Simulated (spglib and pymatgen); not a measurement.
KFeF4 in Cmcm

```cif
data_F16Fe4K4
_chemical_formula_sum 'K4 Fe4 F16'
_space_group_name_H-M_alt 'Cmcm'
_space_group_IT_number 63
_space_group_name_Hall '-C 2c 2'
_cell_length_a 3.94862
_cell_length_b 12.02158
_cell_length_c 7.65147
_cell_angle_alpha 90.000
_cell_angle_beta 90.000
_cell_angle_gamma 90.000
loop_
_space_group_symop_operation_xyz
  'x, y, z'
  '-x, -y, -z'
  '-x, -y, z+1/2'
  'x, y, -z+1/2'
  'x, -y, -z'
  '-x, y, z'
  '-x, y, -z+1/2'
  'x, -y, z+1/2'
  'x+1/2, y+1/2, z'
  '-x+1/2, -y+1/2, -z'
  '-x+1/2, -y+1/2, z+1/2'
  'x+1/2, y+1/2, -z+1/2'
  'x+1/2, -y+1/2, -z'
  '-x+1/2, y+1/2, z'
  '-x+1/2, y+1/2, -z+1/2'
  'x+1/2, -y+1/2, z+1/2'
loop_
_atom_site_label
_atom_site_type_symbol
_atom_site_symmetry_multiplicity
_atom_site_Wyckoff_symbol
_atom_site_fract_x
_atom_site_fract_y
_atom_site_fract_z
_atom_site_occupancy
K1 K 4 c 0.00000 0.27080 0.25000 1
Fe1 Fe 4 a 0.00000 0.00000 0.00000 1
F1 F 8 f 0.00000 0.15262 0.55309 1
F2 F 4 b 0.00000 0.50000 0.00000 1
F3 F 4 c 0.00000 0.04119 0.25000 1
```

**Question.** Do the factor-group analysis of the Γ-point phonons.

**Answer.** Point group mmm, 12 atoms in the primitive cell, 36 modes. Γ = 4Ag + 3B1g + B2g + 4B3g + 3Au + 8B1u + 8B2u + 5B3u. Acoustic: B1u + B2u + B3u. IR active: 7B1u + 7B2u + 4B3u. Raman active: 4Ag + 3B1g + B2g + 4B3g. Silent: 3Au. (Labels as in phonopy's character tables, standard setting.)

Coordinates from mp-558155 of the Materials Project (computed, not measured). By spglib and pymatgen, symprec 0.01 Å.
